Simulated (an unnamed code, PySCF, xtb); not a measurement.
System: H2Si, singlet: symmetric bend, bond length relaxed. Scanned: H-Si-H angle. Other coordinates (Si-H bond length) were minimised at B3LYP/def2-TZVP. Each profile is relative to its own lowest point.

```csv
a / °,A,B,C
180,123.3,114.0,—
171.07,103.2,110.0,104.4
158.21,73.4,90.8,84.6
152.31,62.4,78.4,72.5
141.67,45.8,55.9,51.5
129.94,30.4,34.1,31.4
119.23,18.5,18.4,16.8
109.47,9.5,8.0,7.1
97.60,1.8,1.0,0.7
92.09,0.0,0.0,0.0
78.18,2.0,4.4,5.1
69.96,9.3,12.1,12.7
60,26.7,26.4,26.2
```

Energies in mEh.

Assign the columns to these levels of theory: GFN1-xTB (xtb); the unnamed code with FIC MRCISD+Q on CASSCF(6,6)/cc-pVDZ, frozen core; restricted B3LYP/6-31G*, spherical d in PySCF.

A is GFN1-xTB; B is RKS-B3LYP/6-31G*; C is MRCISD+Q/cc-pVDZ.

A dash means that the run gave no value there, or that the column was ended at a point which the program doubted or which failed a test of continuity chosen for this set; such a test can also cut sound points.
